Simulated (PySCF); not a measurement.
Gas-phase reaction: GaOH + 2 NH3 ⇌ GaH3.NH3 + NO + H

Method: PySCF energies plus ideal-gas RRHO corrections (1 bar). † marks an energy on the PBE0/def2-TZVP geometry and frequencies. CCSD(T) freezes the core. Open shells (unrestricted): NO (multiplicity 2), H (multiplicity 2); the rest are closed-shell singlets. Spin-orbit splitting is ignored; it lowers the true energy and changes the entropy of NO. Ga: all electrons, no relativistic terms. Adducts (GaH3.NH3) have no counterpoise correction, and HF, PBE, BLYP, B3LYP and PBE0 lack dispersion. GaOH, GaH3.NH3: computed as isolated molecules; such fragments, hydroxides, amides, oligomers or adducts are transient or little studied in the gas. CCSD(T) isn't extrapolated to the basis-set limit.

CCSD(T)/def2-SVP† gives ΔH°(298 K) = 455 kJ.

### Question
What do ωB97M-V/def2-TZVP†, ωB97X-V/def2-TZVP†, M06-2X/def2-TZVP† give?

### Answer
ωB97M-V/def2-TZVP†: 537 kJ; ωB97X-V/def2-TZVP†: 508 kJ; M06-2X/def2-TZVP†: 551 kJ. For scale, ΔH°(298 K) is 455 kJ at this level, 537 kJ at ωB97M-V/def2-TZVP†, and runs from 377 to 797 kJ over the 19 levels computed.
